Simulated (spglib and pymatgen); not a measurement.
Total pair distribution g(r) of the ideal crystal, all pairs weighted alike, broadened by a Gaussian of σ = 0.08 Å:

(r (Å), g(r)): (2.2, 0.00); (2.3, 0.06); (2.4, 0.94); (2.5, 3.28); (2.6, 2.76); (2.7, 0.78); (2.8, 1.20); (2.9, 3.21); (3.0, 4.65); (3.1, 2.74); (3.2, 0.64); (3.3, 0.14); (3.4, 0.06); (3.5, 0.01); (3.6, 0.00); (3.7, 0.00); (3.8, 0.00); (3.9, 0.01); (4.0, 0.06); (4.1, 0.13); (4.2, 0.26); (4.3, 1.34); (4.4, 2.37); (4.5, 1.67); (4.6, 1.78); (4.7, 2.16); (4.8, 1.23); (4.9, 0.66); (5.0, 1.33); (5.1, 1.99); (5.2, 1.12); (5.3, 0.40); (5.4, 0.30); (5.5, 0.43); (5.6, 1.14); (5.7, 1.68); (5.8, 1.26); (5.9, 1.37); (6.0, 1.00)

Q: Pick the candidate that matches the pair distribution.
A) MgGaCu, Amm2 (No. 38), a = 8.2037 Å, b = 5.1513 Å, c = 8.7722 Å, α = β = γ = 90.00°
B) TmMgGa, P-62m (No. 189), a = b = 7.1552 Å, c = 4.3732 Å, α = β = 90.00°, γ = 120.00°
C) MgGaAu, P-62m (No. 189), a = b = 7.2741 Å, c = 3.4851 Å, α = β = 90.00°, γ = 120.00°
D) HoMgGa, P-62m (No. 189), a = b = 7.1999 Å, c = 4.4051 Å, α = β = 90.00°, γ = 120.00°

A: A, MgGaCu, Amm2 (No. 38), a = 8.2037 Å, b = 5.1513 Å, c = 8.7722 Å, α = β = γ = 90.00°

Other candidates: TmMgGa, DFT-relaxed, Materials Project mp-11156; MgGaAu, DFT-relaxed, Materials Project mp-1080605; HoMgGa, DFT-relaxed, Materials Project mp-1205995.

The structure is the DFT-relaxed one (GGA, GGA+U or r2SCAN) of Materials Project entry mp-1222023. (spglib and pymatgen; tolerance 0.01 Å.)
